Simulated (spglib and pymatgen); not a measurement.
# Sm2Al3Ge4 in Cmce

Space group Cmce (No. 64); a = 5.9650 Å, b = 14.8663 Å, c = 7.9861 Å, α = β = γ = 90.00°

```
atom  site  symmetry       x       y       z
----  ----  --------  ------  ------  ------
Sm      8f       m..  0.0000  0.3850  0.0799
Al      4a     2/m..  0.0000  0.0000  0.0000
Al      8e       .2.  0.2500  0.2159  0.2500
Ge      8e       .2.  0.2500  0.0463  0.2500
Ge      8f       m..  0.0000  0.3139  0.4447
```

### Question
How many optical modes are there at Γ, of which symmetry, and which show in IR and Raman spectra?

### Answer
Point group mmm, 18 atoms in the primitive cell, 54 modes. Γ = 6Ag + 6B1g + 4B2g + 8B3g + 5Au + 10B1u + 8B2u + 7B3u. Acoustic: B1u + B2u + B3u. IR active: 9B1u + 7B2u + 6B3u. Raman active: 6Ag + 6B1g + 4B2g + 8B3g. Silent: 5Au. (Labels as in phonopy's character tables, standard setting.)

Coordinates from mp-1190248 of the Materials Project (computed, not measured). Analysis: spglib and pymatgen, 0.01 Å.
